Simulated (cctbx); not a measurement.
**Reading a Patterson map**

Space group Immm (no. 71), a = 4.9430 Å, b = 8.2340 Å, c = 8.4420 Å, α = 90.00°, β = 90.00°, γ = 90.00°, content Ho2 Cu12 Fe4 Al8.

The data are simulated with cctbx, not measured: Mo Kα, λ = 0.71073 Å, to d = 0.7 Å, 80 % of the full sphere, strongest reflection 5000 counts, noise from counting, a 6 % proportional error and a noise floor of 4 counts (s.d.); no absorption, some extinction.

Patterson synthesis, origin scaled to 1000:

```text
Patterson group I m m m
      u       v       w   height  length (A)
  0.000   0.000   0.000   1000.0     0.00
  0.000   0.500   0.000    349.6     4.12
  0.250   0.250   0.250    341.3     3.20
  0.000   0.500   0.299    325.2     4.83
  0.000   0.269   0.500    304.0     4.77
  0.000   0.500   0.500    258.3     5.90
  0.000   0.000   0.500    250.0     4.22
  0.246   0.500   0.250    192.7     4.78
  0.000   0.000   0.363    141.6     3.06
  0.246   0.251   0.447    124.3     4.47
  0.000   0.350   0.000    108.6     2.88
  0.000   0.235   0.198     95.7     2.56
  0.000   0.398   0.500     34.4     5.34
  0.000   0.153   0.304     20.9     2.86
```

**Question.** Which atom pairs make the peaks, and where is the heaviest atom?

A peak at u stands for all pairs with xi − xj = u, with weight Σ ZiZj against Σ Z² = 23126 at the origin. Peak heights follow these weights only roughly, since form factors, motion and series ripples differ, all vectors within 0.55 Å of a peak are counted as merged into it though the farther ones add only part of their weight, and F(000) is left out, which lowers the whole map:

| u | v | w | shortest length (Å) | height | 1000 ΣZiZj/ΣZ² | pairs in the cell |
| --- | --- | --- | --- | --- | --- | --- |
| 0.000 | 0.500 | 0.000 | 4.12 | 350 | 553 | 12 × Cu–Cu, 8 × Fe–Al |
| 0.250 | 0.250 | 0.250 | 3.20 | 341 | 336 | 4 × Ho–Cu |
| 0.000 | 0.500 | 0.299 | 3.00 | 325 | 360 | 4 × Ho–Fe, 4 × Fe–Al |
| 0.000 | 0.269 | 0.500 | 3.12 | 304 | 336 | 4 × Ho–Cu |
| 0.000 | 0.500 | 0.500 | 2.47 | 258 | 291 | 8 × Cu–Cu |
| 0.000 | 0.000 | 0.500 | 4.22 | 250 | 291 | 8 × Cu–Cu |
| 0.246 | 0.500 | 0.250 | 2.46 | 193 | 291 | 8 × Cu–Cu |
| 0.000 | 0.000 | 0.363 | 3.06 | 142 | 224 | 4 × Ho–Al, 2 × Fe–Fe, 2 × Al–Al |
| 0.246 | 0.251 | 0.447 | 2.45 | 124 | 196 | 4 × Cu–Fe, 4 × Cu–Al |
| 0.000 | 0.350 | 0.000 | 2.88 | 109 | 165 | 4 × Ho–Al, 2 × Al–Al |

The table stops at ten peaks or at a height of 45, below which ripples compete. In the model behind the data Ho, the heaviest element, has 1 independent site: (0, 0, 0), up to an allowed shift of origin. No listed peak is a Ho–Ho vector, so the position follows from the cell content and the cross vectors. The whole model:

```csv
atom,mult.,x,y,z,Ueq (Å²)
Ho1,2,0,0,0,0.0087
Cu1,4,0,0.2690,1/2,0.0186
Cu2,8,1/4,3/4,1/4,0.0120
Fe1,4,1/2,0,0.2034,0.0065
Al1,4,1/2,0.8500,1/2,0.0192
Al2,4,0,0,0.6495,0.0116
```

This is a model crystal, built by substitution and not relaxed, with assumed displacement parameters.

Run time: 0.21 s on 1 thread of Arm Neoverse V2, shared host (cctbx, Patterson map, HoAl4Fe2Cu6).

[Logs are printed without paths, hosts, clocks, repeated set-up lines and the standing remarks that a program may print on its own settings, such as how far it seeks lower states.]
